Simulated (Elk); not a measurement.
A self-consistent single point of KCl (I4mm, 2 atoms in the cell) with Elk.

Level of theory: PBE, all-electron FP-LAPW, Elk's shipped species files, APW+lo basis with extra local orbitals run with Elk.

The change in words: lattice scaled by 0.98; ngridk: 3 3 3 → 5 5 5. Reference geometry:
```
CELL_PARAMETERS angstrom
      0.00000     3.13557     3.13557
      3.13557     0.00000     3.13557
      3.13557     3.13557     0.00000
ATOMIC_POSITIONS crystal
  K  0.00797 0.00797 0.99203
  Cl 0.50000 0.50000 0.50000
```

Reference input (self-consistent single point, DFT, PBE, all-electron FP-LAPW, Elk's shipped species files, APW+lo basis with extra local orbitals): xctype = 20; rgkmax = 7.5; swidth = 0.000734986 Ha; ngridk = 3 3 3; gmaxvr = 14 1/bohr; nxlo = 2; lorbcnd = true; lmaxi = 3; maxscl = 100. This run's input differs from it in these lines:

```diff
@@ -28,3 +28,3 @@
 scale
-  8.379723195
+  8.212129533
 
@@ -48,3 +48,3 @@
 ngridk
-  3 3 3
+  5 5 5
```

The program printed (abridged):

```
│ Self-consistent loop started │
│ Loop number : 1 │
 total energy                :     -1068.40117753
│ Loop number : 2 │
 total energy                :     -1068.34883500
RMS change in Kohn-Sham potential (target) :   0.3675403589     (  0.1000000000E-05)
Absolute change in total energy (target)   :   0.5234253019E-01 (  0.1000000000E-03)
│ Loop number : 3 │
 total energy                :     -1067.42762538
RMS change in Kohn-Sham potential (target) :   0.2935565632     (  0.1000000000E-05)
Absolute change in total energy (target)   :   0.9342952517     (  0.1000000000E-03)
│ Loop number : 4 │
   [... lines left out ...]
Absolute change in total energy (target)   :   0.5114250164E-03 (  0.1000000000E-03)
│ Loop number : 13 │
 total energy                :     -1063.85715099
RMS change in Kohn-Sham potential (target) :   0.1388641910E-06 (  0.1000000000E-05)
Absolute change in total energy (target)   :   0.1517961302E-03 (  0.1000000000E-03)
│ Loop number : 14 │
 total energy                :     -1063.85714888
RMS change in Kohn-Sham potential (target) :   0.4149967142E-07 (  0.1000000000E-05)
Absolute change in total energy (target)   :   0.4005119899E-04 (  0.1000000000E-03)
Convergence targets achieved

│ Loop number : 15 │

Energies :
 Fermi                       :    -0.468192659291E-03
 total energy                :     -1063.85714906

Density of states at Fermi energy :   0.1360758541E-06
 (states/Hartree/unit cell)

Estimated indirect band gap :   0.1994615562
 from k-point      1 to k-point      1
Estimated direct band gap   :   0.1994615562
 at k-point      1

Charges :
 core                        :    20.00000000
 valence                     :    16.00000000
 interstitial                :    2.694014154
 muffin-tins (core leakage)
  species :    1 (K)
   atom    1                 :    17.61208495     (  0.1141420967E-06)
  species :    2 (Cl)
   atom    1                 :    15.69390089     (  0.1541624237E-04)
 total in muffin-tins        :    33.30598585
 total calculated charge     :    36.00419358
 total charge                :    36.00000000
 error                       :   0.4193583929E-02

│ Self-consistent loop stopped │
```

The run converged in 15 iterations. The count includes the last loop, which Elk runs after its targets are met. Against the reference run the free energy goes up by 18.6 meV/atom and the gap on the mesh goes from 5.208 to 5.428 eV.

The starting cell has typed, rounded lattice constants, without a prior relaxation at this level. Its lattice was rescaled by up to half a per cent. One atom was moved a little off its site on purpose. For this run, on top of that: lattice scaled by 0.98. Values depend on the basis (sphere radii, cutoffs, local orbitals), which need not be converged.
